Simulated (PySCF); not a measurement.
Gas-phase reaction: Sn(OH)2 + 3 SnO2 → 2 Sn2O2 + 2 HO2

Computed with PySCF (xtb for GFN2) and rigid-rotor harmonic-oscillator thermochemistry at 1 bar. † marks an energy on the PBE0/def2-TZVP geometry and frequencies; other levels use their own. CCSD(T) freezes the core. Open shells (unrestricted): HO2 (multiplicity 2); the rest are closed-shell singlets. GFN2 has no spin-polarisation term. B3LYP is the form with VWN-RPA correlation. Sn: scalar-relativistic def2 core potential, no spin-orbit coupling. Sn(OH)2, SnO2, Sn2O2: computed as isolated molecules; such fragments, hydroxides, amides, oligomers or adducts are transient or little studied in the gas. CCSD(T) isn't extrapolated to the basis-set limit; its ΔH°(298 K) is -329.2 kJ in def2-SVP and -189.8 kJ in def2-TZVPP. The harmonic model lacks anharmonicity and excited electronic states, which grow with temperature; levels with a mode under 35 cm⁻¹ are left out. Internal rotation in Sn(OH)2 is treated as a harmonic vibration of one conformer, which makes the entropy rough. Warning, large T1 diagnostic: SnO2 (CCSD(T)/def2-SVP†).

ΔH° and ΔS° at 298 K: B3LYP/def2-TZVP† -237 kJ, 23 J/K; CCSD(T)/def2-SVP† -329 kJ, 23 J/K; GFN2-xTB 94 kJ, 7 J/K; PBE/def2-TZVP† -154 kJ, 23 J/K.

Problem. With the heat capacities included, give log10 K (1 bar) at 500, 600, 800, 1600, 1800 K from B3LYP/def2-TZVP†, CCSD(T)/def2-SVP†, GFN2-xTB, PBE/def2-TZVP†.

Solution. 
```tsv
T (K)	B3LYP/def2-TZVP†	CCSD(T)/def2-SVP†	GFN2-xTB	PBE/def2-TZVP†
500	25.8	35.5	-9.6	17.2
600	21.6	29.7	-8.0	14.4
800	16.3	22.3	-6.1	10.9
1600	8.1	11.1	-3.5	5.4
1800	7.2	9.9	-3.3	4.8
```
